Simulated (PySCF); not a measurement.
Gas-phase reaction: WOCl₄ + 4 F → WOF₄ + 4 Cl

Method: PySCF energies (xtb for GFN2) plus ideal-gas RRHO corrections (1 bar). † marks an energy on the PBE0/def2-TZVP geometry and frequencies; other levels use their own. MP2 freezes the core. Open shells (unrestricted): F (multiplicity 2, electronic degeneracy 6), Cl (multiplicity 2, electronic degeneracy 6); the rest are closed-shell singlets. GFN2 has no spin-polarisation term. Spin-orbit splitting is ignored; it lowers the true energy and changes the entropy of F, Cl. W: scalar-relativistic def2 core potential, no spin-orbit coupling. MP2 isn't extrapolated to the basis-set limit; its ΔH°(298 K) is -664.0 kJ in def2-SVP and -622.4 kJ in def2-TZVPP. The harmonic model lacks anharmonicity and excited electronic states, which grow with temperature; levels with a mode under 35 cm⁻¹ are left out. Soft modes under 120 cm⁻¹ make the harmonic entropy rough for WOCl₄, WOF₄.

```csv
level,"ΔE electronic, kJ","ΔH°(298 K), kJ","ΔS°(298 K), J/K","ΔG°(800 K), kJ"
BLYP/def2-TZVP†,-718,-712,-17,-695
GFN2-xTB,-690,-687,-18,-671
HF/def2-TZVP†,-453,-446,-17,-430
MP2/def2-SVP†,-671,-664,-17,-647
MP2/def2-TZVPP†,-629,-622,-17,-606
PBE/def2-SVP,-712,-706,-18,-688
PBE/def2-TZVP†,-663,-657,-17,-640
PBE0/def2-QZVP†,-607,-601,-17,-584
PBE0/def2-SVP†,-626,-620,-17,-603
PBE0/def2-TZVP,-591,-585,-17,-568
```
ΔH° is lowest at BLYP/def2-TZVP† and highest at HF/def2-TZVP†. No reference value is set beside these.
